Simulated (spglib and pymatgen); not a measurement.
Space group P4/nmm, origin choice 1 (No. 129); a = 3.936 Å, b = 3.936 Å, c = 8.789 Å, α = 90.00°, β = 90.00°, γ = 90.00°

```json
[
 {"atom": "Gd", "site": "2c", "symmetry": "4mm", "x": "0.5000", "y": "0.0000", "z": "0.1323"},
 {"atom": "Cu", "site": "2b", "symmetry": "-4m2", "x": "0.5000", "y": "0.5000", "z": "0.5000"},
 {"atom": "Se", "site": "2c", "symmetry": "4mm", "x": "0.0000", "y": "0.5000", "z": "0.3205"},
 {"atom": "O", "site": "2a", "symmetry": "-4m2", "x": "0.0000", "y": "0.0000", "z": "0.0000"}
]
```

Question: What layers does a cut along (001) meet, and what is the surface unit cell?

Answer: Surface mesh 3.936 Å × 3.936 Å, angle 90.0°, area 15.49 Å². The stacking repeats (up to a lateral shift) every 8.789 Å. Layers (atoms within 0.1 Å grouped), per mesh:

```json
[
 {"layer": "1", "height (Å)": "0.00", "atoms": "Se", "gap to next (Å)": "1.58"},
 {"layer": "2", "height (Å)": "1.58", "atoms": "Cu2", "gap to next (Å)": "1.58"},
 {"layer": "3", "height (Å)": "3.15", "atoms": "Se", "gap to next (Å)": "1.65"},
 {"layer": "4", "height (Å)": "4.81", "atoms": "Gd", "gap to next (Å)": "1.16"},
 {"layer": "5", "height (Å)": "5.97", "atoms": "O2", "gap to next (Å)": "1.16"},
 {"layer": "6", "height (Å)": "7.13", "atoms": "Gd", "gap to next (Å)": "1.65"}
]
```

The structure is the DFT-relaxed one (GGA, GGA+U or r2SCAN) of Materials Project entry mp-505262. By spglib and pymatgen, symprec 0.01 Å.
